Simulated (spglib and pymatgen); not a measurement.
Simulated powder pattern, Cu Kα1, λ = 1.54056 Å (kinematic, ideal powder, no thermal factors, no anomalous dispersion; the 14 strongest lines at most, above 1 %, up to 2θ = 90°):

| 2θ (°) | I/Imax (%) |
|---|---|
| 29.38 | 17 |
| 29.51 | 34 |
| 34.62 | 100 |
| 34.86 | 50 |
| 36.30 | 11 |
| 42.03 | 14 |
| 52.19 | 13 |
| 55.54 | 31 |
| 55.71 | 9.3 |
| 56.03 | 15 |
| 60.94 | 22 |
| 61.25 | 43 |
| 72.16 | 11 |
| 87.18 | 8.7 |

### Question
Pick the candidate that matches the pattern.
(A) ZnH2O2, P2₁2₁2₁ (No. 19), a = 4.7945 Å, b = 5.0422 Å, c = 8.5447 Å, α = β = γ = 90.00°
(B) BaTiO3, C222₁ (No. 20), a = 5.7768 Å, b = 9.9505 Å, c = 14.0190 Å, α = β = γ = 90.00°
(C) ZnH2O2, P2₁2₁2₁ (No. 19), a = 4.8734 Å, b = 5.1919 Å, c = 8.1078 Å, α = β = γ = 90.00°
(D) TiZn2O4, P4₁22 (No. 91), a = b = 6.0760 Å, c = 8.5156 Å, α = β = γ = 90.00°

### Answer
D, TiZn2O4, P4₁22 (No. 91), a = b = 6.0760 Å, c = 8.5156 Å, α = β = γ = 90.00°

Other candidates: ZnH2O2, DFT-relaxed, Materials Project mp-697146; ZnH2O2, DFT-relaxed, Materials Project mp-625830; BaTiO3, DFT-relaxed, Materials Project mp-558125.

Coordinates from mp-542737 of the Materials Project (computed, not measured). (spglib and pymatgen; tolerance 0.01 Å.)
